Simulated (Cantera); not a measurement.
Source: NASA polynomial tables (part measured, part estimated), evaluated in Cantera. Values are per mole of reaction as written; species without (g) are pure solids or liquids, kept so even where they would boil at 1 bar.

2 Li3N + 3 F2(g) = 6 LiF + 2 N(g)

| T (K) | ΔH° (kJ) | ΔS° (J/K) | ΔG° (kJ) | log10 K |
|---|---|---|---|---|
| 373 | -2423.5 | -201.9 | -2348.2 | 328.83 |
| 473 | (withheld) | (withheld) | (withheld) | (withheld) |
| 573 | (withheld) | (withheld) | (withheld) | (withheld) |
| 673 | -2411.9 | -178.5 | -2291.8 | 177.87 |
| 773 | (withheld) | (withheld) | (withheld) | (withheld) |
| 873 | -2407.9 | -173.2 | -2256.7 | 135.02 |
| 973 | (withheld) | (withheld) | (withheld) | (withheld) |
| 1073 | -2406.3 | -171.6 | -2222.2 | 108.18 |

### Question
Some entries are withheld; supply them.

### Answer

- 473, ΔH° (kJ): -2418.9
- 473, ΔS° (J/K): -191.1
- 473, ΔG° (kJ): -2328.6
- 473, log10 K: 257.14
- 573, ΔH° (kJ): -2415.0
- 573, ΔS° (J/K): -183.5
- 573, ΔG° (kJ): -2309.8
- 573, log10 K: 210.56
- 773, ΔH° (kJ): -2409.5
- 773, ΔS° (J/K): -175.2
- 773, ΔG° (kJ): -2274.1
- 773, log10 K: 153.67
- 973, ΔH° (kJ): -2406.8
- 973, ΔS° (J/K): -172.0
- 973, ΔG° (kJ): -2239.4
- 973, log10 K: 120.22
